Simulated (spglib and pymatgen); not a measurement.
```cif
data_Cd2Nd2Tl2
_chemical_formula_sum 'Nd2 Tl2 Cd2'
_space_group_name_H-M_alt 'P63/mmc'
_space_group_IT_number 194
_space_group_name_Hall '-P 6c 2c'
_cell_length_a 4.94599
_cell_length_b 4.94599
_cell_length_c 7.62463
_cell_angle_alpha 90.000
_cell_angle_beta 90.000
_cell_angle_gamma 120.000
loop_
_atom_site_label
_atom_site_type_symbol
_atom_site_symmetry_multiplicity
_atom_site_Wyckoff_symbol
_atom_site_fract_x
_atom_site_fract_y
_atom_site_fract_z
_atom_site_occupancy
Nd1 Nd 2 a 0.00000 0.00000 0.00000 1
Tl1 Tl 2 d 0.66667 0.33333 0.25000 1
Cd1 Cd 2 c 0.33333 0.66667 0.25000 1
```

Task: Compute the powder pattern for Cu Kα radiation (λ = 1.54184 Å).

Result: Simulated powder pattern, Cu Kα, λ = 1.54184 Å (kinematic, ideal powder, no thermal factors, no anomalous dispersion; the 30 strongest lines at most, above 1 %, up to 2θ = 90°):

```csv
2θ (°),I/Imax (%),hkl
23.33,12,(0002)
23.83,12,(1 0 -1 1)
31.41,100,(1 0 -1 2)
36.33,79,(1 1 -2 0)
41.31,3.1,(1 0 -1 3)
43.63,14,(1 1 -2 2)
43.91,2.7,(2 0 -2 1)
47.71,12,(0004)
48.77,29,(2 0 -2 2)
56.16,1.4,(2 0 -2 3)
58.26,2.5,(2 1 -3 1)
61.41,34,(1 1 -2 4)
62.31,28,(2 1 -3 2)
65.36,14,(3 0 -3 0)
68.75,1.6,(2 1 -3 3)
70.42,3.3,(3 0 -3 2)
77.14,8.9,(2 2 -4 0)
78.51,7.3,(1 0 -1 6)
81.91,2.2,(2 2 -4 2)
82.11,1.1,(3 1 -4 1)
84.85,14,(3 0 -3 4)
85.64,12,(3 1 -4 2)
86.01,2.0,(1 1 -2 6)
89.73,5.5,(2 0 -2 6)
```

Coordinates from mp-1018819 of the Materials Project (computed, not measured). By spglib and pymatgen, symprec 0.01 Å.
